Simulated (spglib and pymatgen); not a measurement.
Cs₂Si₂Se₅ in C2/c

Space group C2/c (No. 15); a = 16.523 Å, b = 16.559 Å, c = 9.813 Å, α = 90.00°, β = 103.05°, γ = 90.00°

```csv
atom,site,symmetry,x,y,z
Cs,8f,1,0.3447,0.3640,0.1332
Cs,8f,1,0.3702,0.0780,0.3734
Si,8f,1,0.0638,0.2952,0.1171
Si,8f,1,0.0983,0.1349,0.3882
Se,8f,1,0.1912,0.0620,0.5277
Se,8f,1,0.3816,0.1293,0.0216
Se,8f,1,0.1642,0.2169,0.2547
Se,8f,1,0.0359,0.2173,0.5256
Se,4e,2,0.0000,0.0539,0.2500
Se,4e,2,0.0000,0.3790,0.2500
```

**Question.** Do the factor-group analysis of the Γ-point phonons.

**Answer.** Point group 2/m, 36 atoms in the primitive cell, 108 modes. Γ = 26Ag + 28Bg + 26Au + 28Bu. Acoustic: Au + 2Bu. IR active: 25Au + 26Bu. Raman active: 26Ag + 28Bg. Silent: none. (Labels as in phonopy's character tables, standard setting.)

The structure is the DFT-relaxed one (GGA, GGA+U or r2SCAN) of Materials Project entry mp-542550. Worked out with spglib and pymatgen to 0.01 Å.
